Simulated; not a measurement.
# Linear chains of the 5d elements: bond, moment and channels

How do the bond length, the moment and the number of conduction channels of a one-atom-wide wire change from element to element?

Set-up. Plane waves with PAW datasets at the program's default cutoffs, Fermi-Dirac smearing of 0.05 eV, chains in boxes 7.5 Å wide or more, moments seeded when the perfect chain is relaxed. One atom a cell, PBE, no spin-orbit coupling, absolute moments; the period is relaxed, then the open channels are counted and averaged over the Fermi window at 300 K. Bulk distances, where given, are those of ASE's table of elemental crystals.

What came out:

```tsv
element	bond (Å)	bulk neighbour distance (Å)	change (%)	moment (μB)	channels, majority/minority	G (G₀)
La	2.97	-	-	0.00	4/4	4.00
Hf	2.60	3.13	−17.0	0.22	5/4	4.49
W	2.29	2.74	−16.2	0.00	6/6	6.00
Os	2.24	2.68	−16.3	0.00	6/6	6.00
Ir	2.28	2.72	−15.9	0.67	4/6	5.00
Pt	2.35	2.77	−15.2	0.00	4/4	4.00
Au	2.58	2.88	−10.5	0.00	1/1	1.41
Hg	3.54	-	-	0.00	0/0	0.00
```

**Answer.** The bond runs from 2.24 Å (Os) to 3.54 Å (Hg). Against the bulk distance it changes by −17 % (Hf) to −11 % (Au); 6 of 6 chains are shorter than the bulk distance; fewer neighbours usually mean shorter bonds, closed-shell atoms and large moments apart. A moment survives in Hf and Ir, largest for Ir (0.67 μB). The conductance runs from 0.00 G₀ (Hg) to 6.00 G₀ (W); each open channel of one spin gives half a G₀, so for La (4 + 4) / 2 = 4.0, and values off such steps come from band edges within the thermal window.

**Limits.** A straight, evenly spaced chain with parallel moments is imposed by the cell; zigzag, dimerised or antiparallel forms, or another spin state at another bond length, may lie lower. Small moments move with the mesh; bulk distances are measured ones. Error terms of G over 10 %: Au 31 %. Spin-orbit coupling matters for the heavy elements. Left out of this row, not run or not sound: Ta and Re. Runs on some systems are kept out of this data set and are not in the table, so it may lack members of the series.

Wall times in the study that this comes from, which may hold more runs than are used here (1 atom, cutoff 420 eV), on shared hosts:

| run | level | formula | k-mesh | hardware | runs | wall time |
| --- | --- | --- | --- | --- | --- | --- |
| cell relaxation | PBE, spin-polarised | La | 1×1×21 | 8 threads of Arm Neoverse V2 | 1 | 22 s |
| SCF, transmission, bands and DOS | PBE | La | 1×1×27 | 8 threads of Arm Neoverse V2 | 1 | 29 s |
| cell relaxation | PBE, spin-polarised | various | 1×1×25 to 1×1×33 | 4 threads of Arm Neoverse V2 | 6 | 6.3 to 21 s each |
| SCF, transmission, bands and DOS | PBE, spin-polarised | Hf | 1×1×31 | 4 threads of Arm Neoverse V2 | 1 | 33 s |
| SCF, transmission, bands and DOS | PBE | various | 1×1×23 to 1×1×36 | 4 threads of Arm Neoverse V2 | 5 | 7 to 22 s each |
| cell relaxation | PBE, spin-polarised | Ir | 1×1×31 | 4 threads of Intel Xeon 6975P-C (Granite Rapids) | 1 | 9.9 s |
| SCF, transmission, bands and DOS | PBE, spin-polarised | Ir | 1×1×36 | 4 threads of Intel Xeon 6975P-C (Granite Rapids) | 1 | 19 s |

[Logs are printed without paths, hosts, clocks, repeated set-up lines and the standing remarks that a program may print on its own settings, such as how far it seeks lower states.]
